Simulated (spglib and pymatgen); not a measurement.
Space group P6₃mc (No. 186); a = 5.7430 Å, b = 5.7430 Å, c = 5.6436 Å, α = 90.00°, β = 90.00°, γ = 120.00°

| atom | site | symmetry | x | y | z |
|---|---|---|---|---|---|
| Mo | 6c | .m. | 0.5143 | 0.0285 | 0.4926 |
| Mo | 2a | 3m. | 0.0000 | 0.0000 | 0.4857 |
| N | 6c | .m. | 0.1665 | 0.3330 | 0.2488 |
| N | 2b | 3m. | 0.6667 | 0.3333 | 0.2171 |

In the conventional cell, repeated periodically, the Mo atom at (0.5143, 0.0285, 0.4926) of the first cell is removed; no atom relaxes.

Question: Which space group has the crystal after this change?

Answer: Monoclinic, point group m (order 2, from 12), Pearson symbol mS30. Geometry alone; nothing is said of energy. Sites in one of the equivalent settings:

Space group Cm (No. 8); a = 9.947 Å, b = 5.743 Å, c = 5.644 Å, α = β = γ = 90.00°

| atom | site | symmetry | x | y | z |
|---|---|---|---|---|---|
| Mo | 4b | 1 | 0.2429 | 0.2714 | 0.4926 |
| Mo | 4b | 1 | 0.2571 | 0.2286 | 0.9926 |
| Mo | 2a | m | 0.4857 | 0.0000 | 0.9926 |
| Mo | 2a | m | 0.0000 | 0.0000 | 0.4857 |
| Mo | 2a | m | 0.0000 | 0.0000 | 0.9857 |
| N | 4b | 1 | 0.0832 | 0.2497 | 0.7488 |
| N | 4b | 1 | 0.4168 | 0.2503 | 0.2488 |
| N | 2a | m | 0.3335 | 0.5000 | 0.7488 |
| N | 2a | m | 0.1665 | 0.0000 | 0.2488 |
| N | 2a | m | 0.1667 | 0.5000 | 0.2171 |
| N | 2a | m | 0.3333 | 0.0000 | 0.7171 |

The structure is the DFT-relaxed one (GGA, GGA+U or r2SCAN) of Materials Project entry mp-2811. Worked out with spglib and pymatgen to 0.01 Å.
